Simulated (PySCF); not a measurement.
H$_{3}$ClOSi (SMILES O[SiH2]Cl), singlet, geometry from GFN2-xTB; CCSD(T)/def2-SVP in PySCF.

Input for PySCF:
```python
from pyscf import gto, scf, cc

mol = gto.M(
    atom='''
Si   -0.10322636   -0.72535249   -0.17439307
O     1.48586358   -0.74668975   -0.47649452
Cl   -0.67472480    1.12910982    0.39399198
H    -0.66949156   -1.06156597   -1.46534247
H    -0.44762866   -1.62862675    0.91624769
H     2.14570205   -0.37622136    0.10469039
''',
    basis='def2-svp',
    verbose=4,
    max_memory=1800,
)

mf = scf.RHF(mol)
mf.kernel()

mycc = cc.CCSD(mf, frozen=11)
mycc.kernel()
et = mycc.ccsd_t()
print('E(CCSD(T)) = %.10f' % (mycc.e_tot + et))
```

Problem. Predict the main parts of the log of this PySCF run.

Solution. 
```
PySCF version 2.14.0

[INPUT] verbose = 4
[INPUT] num. atoms = 6
[INPUT] num. electrons = 42
[INPUT] charge = 0
[INPUT] spin (= nelec alpha-beta = 2S) = 0
[INPUT] symmetry False subgroup None
[INPUT] Mole.unit = angstrom
[INPUT] Symbol           X                Y                Z      unit          X                Y                Z       unit  Magmom
[INPUT]  1 Si    -0.103226360000  -0.725352490000  -0.174393070000 AA   -0.195069549236  -1.370717549871  -0.329555140322 Bohr   0.0
[INPUT]  2 O      1.485863580000  -0.746689750000  -0.476494520000 AA    2.807875224666  -1.411039127520  -0.900444142656 Bohr   0.0
[INPUT]  3 Cl    -0.674724800000   1.129109820000   0.393991980000 AA   -1.275045081452   2.133708324357   0.744536937475 Bohr   0.0
[INPUT]  4 H     -0.669491560000  -1.061565970000  -1.465342470000 AA   -1.265155691108  -2.006068946458  -2.769095946994 Bohr   0.0
[INPUT]  5 H     -0.447628660000  -1.628626750000   0.916247690000 AA   -0.845895572906  -3.077658516640   1.731457196365 Bohr   0.0
[INPUT]  6 H      2.145702050000  -0.376221360000   0.104690390000 AA    4.054789219418  -0.710955332611   0.197836164974 Bohr   0.0

nuclear repulsion = 153.965969244354
number of shells = 31
number of NR pGTOs = 117
number of NR cGTOs = 65
basis = def2-svp
ecp = {}

******** <class 'pyscf.scf.hf.RHF'> ********
method = RHF
initial guess = minao
damping factor = 0
level_shift factor = 0
DIIS = <class 'pyscf.scf.diis.CDIIS'>
diis_start_cycle = 1
diis_space = 8
diis_damp = 0
SCF conv_tol = 1e-09
SCF conv_tol_grad = None
SCF max_cycles = 50
direct_scf = True
direct_scf_tol = 1e-13
Set gradient conv threshold to 3.16228e-05
Initial guess from minao.
init E= -824.9554767475
  HOMO = -0.364138160174866  LUMO = 0.080760293772236  gap/eV = 12.10630
cycle= 1 E= -824.770506636115  delta_E= 0.185  |g|= 0.523  |ddm|=  2.2
  HOMO = -0.439537285240922  LUMO = 0.138617840712638  gap/eV = 15.73240
cycle= 2 E= -824.820541032125  delta_E= -0.05  |g|= 0.277  |ddm|= 0.62
  HOMO = -0.447506496715511  LUMO = 0.15139052741451  gap/eV = 16.29682
cycle= 3 E= -824.83562377405  delta_E= -0.0151  |g|= 0.0416  |ddm|= 0.217
  HOMO = -0.447347813330767  LUMO = 0.158317794671032  gap/eV = 16.48100
cycle= 4 E= -824.836137083674  delta_E= -0.000513  |g|= 0.0101  |ddm|= 0.057
  HOMO = -0.447359586760985  LUMO = 0.157329511063775  gap/eV = 16.45443
cycle= 5 E= -824.836174177471  delta_E= -3.71e-05  |g|= 0.00185  |ddm|= 0.0165
  HOMO = -0.447559443674209  LUMO = 0.157324586178351  gap/eV = 16.45973
cycle= 6 E= -824.836176096367  delta_E= -1.92e-06  |g|= 0.000509  |ddm|= 0.00372
  HOMO = -0.447590391290117  LUMO = 0.15729874657205  gap/eV = 16.45987
cycle= 7 E= -824.836176291773  delta_E= -1.95e-07  |g|= 0.000118  |ddm|= 0.00131
  HOMO = -0.447592089135209  LUMO = 0.157306544823728  gap/eV = 16.46013
cycle= 8 E= -824.836176302828  delta_E= -1.11e-08  |g|= 1.79e-05  |ddm|= 0.000337
  HOMO = -0.447592461835766  LUMO = 0.15730630309504  gap/eV = 16.46013
cycle= 9 E= -824.836176303048  delta_E= -2.2e-10  |g|= 3.59e-06  |ddm|= 4.57e-05
  HOMO = -0.44759268233337  LUMO = 0.157306232282561  gap/eV = 16.46014
Extra cycle  E= -824.836176303054  delta_E= -5.91e-12  |g|= 1.32e-06  |ddm|= 7.2e-06
converged SCF energy = -824.836176303054

******** <class 'pyscf.cc.ccsd.CCSD'> ********
CC2 = 0
CCSD nocc = 10, nmo = 54
frozen orbitals 11
max_cycle = 50
direct = 0
conv_tol = 1e-07
conv_tol_normt = 1e-05
diis_space = 6
diis_start_cycle = 0
diis_start_energy_diff = 1e+09
Init t2, MP2 energy = -825.253278466357  E_corr(MP2) -0.417102163303438
Init E_corr(CCSD) = -0.41710216330423
cycle = 1  E_corr(CCSD) = -0.4375481798741  dE = -0.0204460166  norm(t1,t2) = 0.0474005
cycle = 2  E_corr(CCSD) = -0.44656051981075  dE = -0.00901233994  norm(t1,t2) = 0.0138504
cycle = 3  E_corr(CCSD) = -0.448201939780718  dE = -0.00164141997  norm(t1,t2) = 0.00634032
cycle = 4  E_corr(CCSD) = -0.449383108186931  dE = -0.00118116841  norm(t1,t2) = 0.00215026
cycle = 5  E_corr(CCSD) = -0.449328482717921  dE = 5.4625469e-05  norm(t1,t2) = 0.00055914
cycle = 6  E_corr(CCSD) = -0.44930337476071  dE = 2.51079572e-05  norm(t1,t2) = 0.000163163
cycle = 7  E_corr(CCSD) = -0.449304331339535  dE = -9.56578825e-07  norm(t1,t2) = 5.36088e-05
cycle = 8  E_corr(CCSD) = -0.449305711489513  dE = -1.38014998e-06  norm(t1,t2) = 1.33574e-05
cycle = 9  E_corr(CCSD) = -0.449305344238273  dE = 3.6725124e-07  norm(t1,t2) = 4.63972e-06
cycle = 10  E_corr(CCSD) = -0.44930535737114  dE = -1.31328661e-08  norm(t1,t2) = 1.88959e-06
CCSD converged
E(CCSD) = -825.285481660425  E_corr = -0.4493053573711395
CCSD(T) correction = -0.00863960124423779
E(CCSD(T)) = -825.2941212617
```
